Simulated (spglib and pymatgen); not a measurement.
Total pair distribution g(r) of the ideal crystal, all pairs weighted alike, broadened by a Gaussian of σ = 0.08 Å:

```
r (Å) | g(r)
      1.4 |  0.00
      1.5 |  0.01
      1.6 | ### 0.24
      1.7 | ############## 1.28
      1.8 | ######################## 2.14
      1.9 | ############## 1.32
      2.0 | ### 0.24
      2.1 |  0.02
      2.2 | ### 0.27
      2.3 | ################## 1.65
      2.4 | ########################## 2.34
      2.5 | ######### 0.85
      2.6 | ##### 0.46
      2.7 | ################# 1.58
      2.8 | ############################## 2.73
      2.9 | ################### 1.77
      3.0 | ######## 0.73
      3.1 | ######## 0.76
      3.2 | ######### 0.78
      3.3 | ######## 0.73
      3.4 | #### 0.40
      3.5 | ## 0.18
      3.6 | ####### 0.61
      3.7 | ############ 1.09
      3.8 | ############ 1.13
      3.9 | ######### 0.79
      4.0 | ########### 1.00
      4.1 | ################# 1.51
      4.2 | ############# 1.16
      4.3 | ########## 0.92
      4.4 | ######### 0.84
      4.5 | ##### 0.49
      4.6 | ########## 0.88
      4.7 | ############## 1.27
      4.8 | ############### 1.39
      4.9 | ################### 1.73
      5.0 | ################## 1.64
      5.1 | ########## 0.95
      5.2 | #### 0.37
      5.3 | #### 0.38
      5.4 | ###### 0.55
      5.5 | ########### 0.96
      5.6 | ############# 1.20
      5.7 | ############### 1.34
      5.8 | ############### 1.33
      5.9 | ################ 1.50
      6.0 | ############## 1.27
```

To which candidate does the pair distribution belong?
(A) Sm(BO2)3, C2/c (No. 15), a = 9.7113 Å, b = 8.0554 Å, c = 6.2715 Å, α = γ = 90.00°, β = 126.23°
(B) Sm(Co2B)6, R-3m, hexagonal axes (No. 166), a = b = 9.4130 Å, c = 7.4327 Å, α = β = 90.00°, γ = 120.00°
(C) SmBO3, P-1 (No. 2), a = 6.2386 Å, b = 6.4901 Å, c = 6.4945 Å, α = 93.08°, β = 107.93°, γ = 107.56°
(D) SmReB4, Pbam (No. 55), a = 6.0338 Å, b = 11.6666 Å, c = 3.6547 Å, α = β = γ = 90.00°

D, SmReB4, Pbam (No. 55), a = 6.0338 Å, b = 11.6666 Å, c = 3.6547 Å, α = β = γ = 90.00°

Other candidates: SmBO3, DFT-relaxed, Materials Project mp-8627; Sm(Co2B)6, DFT-relaxed, Materials Project mp-1105798; Sm(BO2)3, DFT-relaxed, Materials Project mp-11709.

Structure: Materials Project mp-1208888, relaxed with DFT. Worked out with spglib and pymatgen to 0.01 Å.
